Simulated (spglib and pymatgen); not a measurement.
```cif
data_Ce4F24Li4Rb8
_chemical_formula_sum 'Rb8 Li4 Ce4 F24'
_space_group_name_H-M_alt 'Fm-3m'
_space_group_IT_number 225
_space_group_name_Hall '-F 4 2 3'
_cell_length_a 8.89215
_cell_length_b 8.89215
_cell_length_c 8.89215
_cell_angle_alpha 90.000
_cell_angle_beta 90.000
_cell_angle_gamma 90.000
loop_
_atom_site_label
_atom_site_type_symbol
_atom_site_symmetry_multiplicity
_atom_site_Wyckoff_symbol
_atom_site_fract_x
_atom_site_fract_y
_atom_site_fract_z
_atom_site_occupancy
Rb1 Rb 8 c 0.25000 0.25000 0.25000 1
Li1 Li 4 b 0.50000 0.50000 0.50000 1
Ce1 Ce 4 a 0.00000 0.00000 0.00000 1
F1 F 24 e 0.00000 0.00000 0.25820 1
```

With the formal charges Rb +1, Li +1, Ce +3, F -1, give the electrostatic site potentials and the Ewald energy per formula unit.

Ewald energy -83.89 eV per Rb2LiCeF6 (-8094 kJ/mol). Potentials: Rb (8c) -8.72 V, Li (4b) -15.42 V, Ce (4a) -24.76 V, F (24e) 10.11 V (zero of potential: the cell average). This is the point-charge term alone, without repulsion, polarisation or covalency.

Coordinates from mp-1110655 of the Materials Project (computed, not measured). Worked out with spglib and pymatgen to 0.01 Å.
